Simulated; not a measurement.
This concerns the strain energy of CoF2, cell A over cell B. The value is E(A) − E(B), in meV per atom.

A: CoF2 (Cmmm), 6 atoms in the cell, strained: lattice held at the given values; spin state with PBE: moments up on 1 and down on 1 atoms, net moment 0.0 μB a cell, k-point mesh 6×6×9 on the run's own vectors.
```
CELL_PARAMETERS angstrom
      4.69523     0.00000     0.00000
      0.09390     4.69430     0.00000
      0.00000     0.00000     3.18170
ATOMIC_POSITIONS crystal
  Co 0.00000 0.00000 0.00000
  Co 0.50000 0.50000 0.50000
  F  0.30222 0.30222 0.00000
  F  0.19695 0.80305 0.50000
  F  0.69778 0.69778 0.00000
  F  0.80305 0.19695 0.50000
```
Directions of the spins with PBE, in the order of the atoms (0 for none): + - 0 0 0 0.

B: CoF2 (rutile, P4₂/mnm), 6 atoms in the cell, strained: lattice held at the given values; spin state with PBE: moments up on 1 and down on 1 atoms, net moment 0.0 μB a cell, k-point mesh 6×6×9 on the run's own vectors.
```xyz
6
Lattice="4.6950 0.0000 0.0000 0.0000 4.6950 0.0000 0.0000 0.0000 3.1817" Properties=species:S:1:pos:R:3 pbc="T T T"
Co     0.0000     0.0000     0.0000
Co     2.3475     2.3475     1.5909
F      1.4207     1.4207     0.0000
F      0.9268     3.7682     1.5909
F      3.2743     3.2743     0.0000
F      3.7682     0.9268     1.5909
```
Directions of the spins with PBE, in the order of the atoms (0 for none): + - 0 0 0 0.

Plane-wave PAW calculations with the program, its default PAW set, cutoff 420 eV, 500 eV for r2SCAN. The structures are at rest with PBE, within the held lattices; other levels are single points on them. HSE06 runs on coarser k-point meshes, mended by the PBE difference between the two meshes. Neutral cells; Fermi-Dirac smearing of at most 0.05 eV in the solids, energies taken to zero width. The lattices are those relaxed with PBE or held as stated, so at other levels the solids can be strained, which adds to the spread. A dispersion term (D3(BJ), or D4 for r2SCAN) was computed beside these levels and is taken off wherever the name lacks it. The PAW files were made for PBE and serve at the other functionals too. Space groups of crystals are read within 0.01 Å. No zero-point or thermal terms. No structure search was made; lower ones may exist. The d electrons get no Hubbard U. Spin states are those reached from the starting moments, not proven ground states. The spin orders are those of the cells' starts and needn't be alike or lowest, so part of the difference is magnetic.

Task: What is the computed value (PBE)?

Result: 1 meV/atom for A less B, too close to call.

Task: How does the value move with the functional?

Result: 
| Level | value (meV/atom) | less PBE |
|---|---|---|
| r2SCAN | 1 | 0 |
| HSE06 | 1 | 0 |

The levels shown span only 0 meV/atom, too little to tell them apart.
